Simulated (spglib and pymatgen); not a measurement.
The cell below is in an arbitrary setting: basis, origin, orientation and order of atoms are not standard.

```
CELL_PARAMETERS angstrom
     -2.97485    -0.08837    -2.76863
     -2.54240    -6.56528    -0.04263
     -2.68409    -9.04800     3.17279
ATOMIC_POSITIONS crystal
  As 0.74379 0.72357 0.54405
  Er 0.74379 0.72357 0.04405
```

Problem. Find the space group, the conventional cell and the occupied Wyckoff positions.

Solution. Cubic, point group m-3m, Pearson symbol cF8, rock salt structure; the primitive cell holds 2 atoms. Sites, in one of the equivalent choices of origin:

Space group Fm-3m (No. 225); a = b = c = 5.749 Å, α = β = γ = 90.00°

```csv
atom,site,symmetry,x,y,z
Er,4b,m-3m,0.5000,0.5000,0.5000
As,4a,m-3m,0.0000,0.0000,0.0000
```

Structure: Materials Project mp-1688, relaxed with DFT. Analysis: spglib and pymatgen, 0.01 Å.
